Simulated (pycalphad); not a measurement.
## Effect of Mn content in Fe-Mn

Source of the numbers: pycalphad with the COST 507 light-alloy database (1999); pressure 1 atm. These are 1990s assessments: newer ones move some temperatures and phases. Amounts are mole fractions of atoms. Diffusion is slow at the low end, where real alloys seldom reach equilibrium.

Problem. One of these alloys has its liquidus at 1333 °C, its solidus at 1313 °C, and holds fcc 1.00 at 537 °C. Which?
(A) Fe-48.04Mn (wt.%)
(B) Fe-31.94Mn (wt.%)
(C) Fe-96.85Mn (wt.%)
(D) Fe-64.22Mn (wt.%)

Solution. A, Fe-48.04Mn (wt.%). The others: Fe-31.94Mn (wt.%), liquidus 1394, solidus 1371; Fe-64.22Mn (wt.%), liquidus 1280, solidus 1269; Fe-96.85Mn (wt.%), liquidus 1241, solidus 1241
